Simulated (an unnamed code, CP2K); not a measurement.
# One structure in several programs: InAs (P1, 2 atoms in the cell)

Relaxation of cell and atoms.

```xyz
2
Lattice="0.0000 3.0536 3.0536 3.0536 0.0000 3.0536 3.0536 3.0536 0.0000" Properties=species:S:1:pos:R:3 pbc="T T T"
In     4.5910     4.5800     4.6029
As    -0.0107     0.0004    -0.0225
```

Shared settings, as the unnamed code writes them: kpoints.mp_grid.grid = 6 6 6; scf.occupations.method = gaussian; scf.occupations.width = 0.1 eV. Potentials and cutoffs stand in the table.

```json
[
 {"code": "unnamed code", "model": "PBE, PAW files", "final volume (Å³/atom)": "29.64", "cutoff": "default"},
 {"code": "CP2K", "model": "PBE, GPW, DZVP-MOLOPT-SR-GTH basis, GTH-PBE potentials (GTH_POTENTIALS)", "final volume (Å³/atom)": "29.98", "cutoff": "grid 500 Ry"}
]
```

The spread over the programs that give each value: final volume within 0.34 Å³/atom.

CP2K uses small atom-centred bases, whose incompleteness enters pressures, forces and empty levels differently from a plane-wave cutoff. The programs treat the finite-basis stress differently while the cell relaxes: the unnamed code adds an estimate of it.

The starting cell comes from a database of computed structures (which also holds hypothetical and non-ambient phases and stackings), without a prior relaxation at this level. Its atoms were displaced at random from the sites of space group no. 216.

Left out of this page: SIESTA (failed or unconverged).

Keys are those of the unnamed code.
